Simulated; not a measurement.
## A self-consistent single point of BBr3 (Pm-3m, 4 atoms in the cell) with the unnamed code

Level of theory: PBE (plane waves, PAW; the unnamed code).

Input:

Input for the unnamed code:
```yaml
crystal:
  lattice:
    - [4.076472, 0.000000, 0.000000]
    - [0.000000, 4.076472, 0.000000]
    - [0.000000, 0.000000, 4.076472]
  atoms:
    - { symbol: B, position_ang: [0.000000, 0.000000, 0.000000] }
    - { symbol: Br, position_ang: [2.038236, 0.000000, 0.000000] }
    - { symbol: Br, position_ang: [0.000000, 0.000000, 2.038236] }
    - { symbol: Br, position_ang: [0.000000, 2.038236, 0.000000] }
kpoints:
  mp_grid: { grid: [8, 8, 8] }
hamiltonian:
  xc: pbe
  pseudopotentials: { kind: paw }
scf:
  occupations: { method: gaussian, width: 0.0073 Ry }
output:
  forces: true
  eigenvalues: true
  stress: true
```

Output (repeated stretches shortened):

```
WARN basis.ecutwfc = 420 eV, the default
WARN dft: RAYON_NUM_THREADS=1 ignored (pool sized by the plan → 1); use --threads N
Pseudopotentials: kind: paw
Pseudopotential: B, paw, valence charge 3
Pseudopotential: Br, paw, valence charge 7
Crystal: 4 atoms, lattice volume = 67.741 Å³
Basis set: ecut = 420 eV, 1357 PW (Γ), exchange–correlation on 60×60×60 points (8 copies of the dense FFT grid, shifted against one another)
Bands: 16, of which v1, the nominal top of the filled ones, is band 12 counted from 1 (11 counted from 0)
Symmetry: 48 space group operations
Space group: Pm-3m (ITA 221), of the structure as read, at distance tolerance 4.1e-5 Å
k-points: 35 of 512
Initial density: superposition of atomic densities (neutral atoms: chi_scale 0, normalization atom), corrected by the library's trained network
Initial wavefunctions: pseudopotential atomic-orbital guess
Eigensolver: davidson
Functional: x = pbe(κ = 0.804, μ = 0.2195149727645171), c = pbe(β = 0.06672455060314922)
SCF iter   1: F=—  HF=-8499.621675 eV  |F-HF|=—  |Δ(HF+E_count)|=         —  Δρ=9.81e-3  dr2=1.08e-1  ethr=1.77e-3  ⟨swp⟩=7.3  Hψ=3806  notcnv=0
all-band conjugate gradients solve this SCF's bands
preconditioner: auto → LDOS
SCF iter   2: F=—  HF=-8499.597326 eV  |F-HF|=—  |Δ(HF+E_count)|=   2.43e-2  Δρ=2.05e-3  dr2=2.97e-3  ethr=4.49e-4  ⟨swp⟩=2.2  Hψ=1021  notcnv=0  defer=5
SCF iter   3: F=—  HF=-8499.597245 eV  |F-HF|=—  |Δ(HF+E_count)|=   8.14e-5  Δρ=4.03e-4  dr2=1.19e-4  ethr=1.24e-5  ⟨swp⟩=2.3  Hψ=1002  notcnv=0  defer=5
SCF iter   4: F=—  HF=-8499.597250 eV  |F-HF|=—  |Δ(HF+E_count)|=   4.93e-6  Δρ=6.39e-5  dr2=4.83e-6  ethr=4.96e-7  ⟨swp⟩=2.5  Hψ=1013  notcnv=0  defer=5
SCF iter   5: F=—  HF=-8499.597199 eV  |F-HF|=—  |Δ(HF+E_count)|=   5.14e-5  Δρ=1.52e-5  dr2=1.69e-7  ethr=2.01e-8  ⟨swp⟩=2.3  Hψ=987  notcnv=0  defer=5
SCF iter   6: F=-8499.597199 eV  HF=-8499.597199 eV  |F-HF|=6.98e-10  |Δ(HF+E_count)|=   9.29e-8  Δρ=2.28e-6  dr2=2.43e-9  ethr=4.17e-10  ⟨swp⟩=8.1  Hψ=3135  notcnv=0
SCF 1 converged in 6 iterations: F = -8499.597199 eV  dr2 = 2.43e-9
SCF converged after 6 iterations
Free energy (F): -8499.597199 eV
Harris-Foulkes:  -8499.597199 eV  (|F-HF|=6.98e-10)
Internal energy: -8499.580594 eV  (E = F + TS)
E sigma→0 (E₀):  -8499.588896 eV
Entropy (-TS):   -0.016605 eV (-4.151 meV/atom)
Fermi energy:    9.004538 eV
--- Per-component energies (eV) ---
  E_band       = 29.290655
  E_kinetic    = 470.588056
  E_local      = -609.083661  (includes V_loc(G=0)·N_el)
  E_nonlocal   = 229.276703
  E_hartree    = 167.730407
  E_xc         = -832.724613
  E_vxc        = -358.609795  (∫ρ·V_xc dr)
  E_paw        = -6819.790666  (= ΣΔE_a)
  E_vpaw       = -38.340994  (= ΣTr[D̂ρ^β])
  E_aug_tail   = -0.000004  (compensation charges beyond the density's cutoff)
  E_ewald      = -1105.576816
  E_smearing   = -0.016605  (= −TS)
  E_closure    = -0.000000  (closes the sum)
  Σ components = -8499.597199   (vs F -8499.597199, Δ=0.00e0)
--- Forces (eV/Å), atoms counted from 1 ---
  atom   1  B     -0.00000000     0.00000000    -0.00000000
   [... zero for the other atoms too ...]
  max |Σ_I F_I| component: 3.94e-30 eV/Å
--- Stress (GPa, compression-positive) ---
       46.256472       0.000000       0.000000
       -0.000000      46.256472       0.000000
        0.000000       0.000000      46.256472
  P = ⅓ Tr σ = 46.2565 GPa (462.565 kbar)
  The stress holds the Pulay correction. Without it, at fixed plane waves, as pw.x and ABINIT print it: P = 46.1977 GPa
--- Band table (eV; the first three rows and the last of 35) ---
  k-point 0: bands = ["-10.8619", "-5.8966", "-5.8966", "-0.4907", "-0.4907", "-0.4907", "5.4381", "6.8455", "6.8455", "6.8455", "7.4542", "7.4542", "7.4542", "14.6521", "14.6902", "14.6902"]
  k-point 1: bands = ["-10.7676", "-6.2324", "-5.8836", "-0.4246", "-0.4246", "-0.1536", "5.6084", "6.6329", "6.6329", "6.6688", "7.2794", "7.3239", "7.3239", "14.7658", "15.0272", "15.3205"]
  k-point 2: bands = ["-10.4985", "-6.9855", "-5.8520", "-0.2519", "-0.2519", "0.5821", "5.6196", "5.9791", "5.9791", "6.2819", "7.2592", "7.2592", "7.4935", "14.9668", "15.5100", "16.1457"]
  k-point 34: bands = ["-7.7914", "-7.7914", "-7.7914", "-4.6916", "2.1108", "2.1108", "2.1108", "7.4787", "7.4787", "9.6452", "9.6452", "9.6452", "10.4269", "10.4269", "10.4269", "11.9289"]
```

The run converged in 6 iterations.

The starting cell was generated: these elements placed on a structure prototype, without a prior relaxation; it need not be a known phase or ordering of this composition. Its lattice was rescaled by a random factor within 2.5 % of one. With a pressure of about 46 GPa the cell is away from its equilibrium volume at this level. The unnamed code's pressure includes its estimate of the finite-basis (Pulay) stress. The run gives no clean gap (levels at the Fermi energy touch, overlap or are partly filled at this smearing), which alone does not show that the compound is a metal.
